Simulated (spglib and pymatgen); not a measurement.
```
CELL_PARAMETERS angstrom
      4.26406     0.00000     0.00000
      0.00000     4.26406     0.00000
      0.00000     0.00000     7.91525
ATOMIC_POSITIONS crystal
  Ce 0.00000 0.00000 0.50000
  Al 0.00000 0.50000 0.82939
  Al 0.00000 0.50000 0.17061
  Al 0.50000 0.00000 0.82939
  Al 0.50000 0.00000 0.17061
  Si 0.50000 0.50000 0.64351
  Si 0.50000 0.50000 0.35649
  Ir 0.00000 0.00000 0.00000
```

Question: Compute the reciprocal basis b1, b2, b3 (a_i·b_j = 2π δ_ij).

Answer: rows in 1/Å:
```
1.4735  0.0000  0.0000
0.0000  1.4735  0.0000
0.0000  0.0000  0.7938
```

Zone volume 1.724 Å⁻³.

Question: Reduce the Γ-centred 8×8×4 Monkhorst–Pack mesh by symmetry and time reversal: how many points are left?

Answer: 45 of 256.

Coordinates from mp-1078427 of the Materials Project (computed, not measured). Worked out with spglib and pymatgen to 0.01 Å.
